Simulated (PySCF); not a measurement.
Gas-phase reaction: SiOF2 + 3 SiF4 → F2O + 4 SiF3

Energies from PySCF (xtb for GFN2), thermal terms from the rigid-rotor harmonic-oscillator model, ideal gas at 1 bar. † marks an energy on the PBE0/def2-TZVP geometry and frequencies; other levels use their own. MP2 and CCSD(T) freeze the core. 6-31G* has spherical d functions here. Open shells (unrestricted): SiF3 (multiplicity 2); the rest are closed-shell singlets. GFN2 has no spin-polarisation term. B3LYP is the form with VWN-RPA correlation. SiOF2: computed as isolated molecules; such fragments, hydroxides, amides, oligomers or adducts are transient or little studied in the gas. MP2 isn't extrapolated to the basis-set limit. CCSD(T) isn't extrapolated to the basis-set limit.

| level | ΔH°(298 K), kJ |
|---|---|
| B3LYP/def2-TZVP† | 1668 |
| CCSD(T)/def2-TZVPP† | … |
| GFN2-xTB | … |
| HF/6-31G* | … |
| MP2/def2-SVP† | 1732 |
| MP2/def2-TZVPP† | 1808 |
| PBE/def2-SVP | 1525 |
| PBE0/def2-TZVP | 1655 |
| LDA/def2-TZVP† | … |
| ωB97M-V/def2-TZVP† | 1752 |
| ωB97X-V/def2-TZVP† | 1716 |

Task: What belongs in the gaps?

Result: 
- CCSD(T)/def2-TZVPP†, ΔH°(298 K), kJ: 1759
- GFN2-xTB, ΔH°(298 K), kJ: 1787
- HF/6-31G*, ΔH°(298 K), kJ: 1664
- LDA/def2-TZVP†, ΔH°(298 K), kJ: 1687
